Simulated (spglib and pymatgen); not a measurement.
Space group P2/m (No. 10); a = 7.825 Å, b = 3.720 Å, c = 8.525 Å, α = γ = 90.00°, β = 109.34°

```csv
atom,site,symmetry,x,y,z
Nd,2n,m,0.3931,0.5000,0.1828
Nd,2n,m,0.0931,0.5000,0.7202
Mg,2m,m,0.2987,0.0000,0.5022
Mg,1a,2/m,0.0000,0.0000,0.0000
Co,2m,m,0.6460,0.0000,0.0992
```

Question: List all atoms of the conventional cell.

Answer: 9 atoms, in fractional coordinates:

| atom | x | y | z |
|---|---|---|---|
| Nd | 0.3931 | 0.5000 | 0.1828 |
| Nd | 0.6069 | 0.5000 | 0.8172 |
| Nd | 0.0931 | 0.5000 | 0.7202 |
| Nd | 0.9069 | 0.5000 | 0.2798 |
| Mg | 0.2987 | 0.0000 | 0.5022 |
| Mg | 0.7013 | 0.0000 | 0.4978 |
| Mg | 0.0000 | 0.0000 | 0.0000 |
| Co | 0.3540 | 0.0000 | 0.9008 |
| Co | 0.6460 | 0.0000 | 0.0992 |

Structure: Materials Project mp-567369, relaxed with DFT. (spglib and pymatgen; tolerance 0.01 Å.)
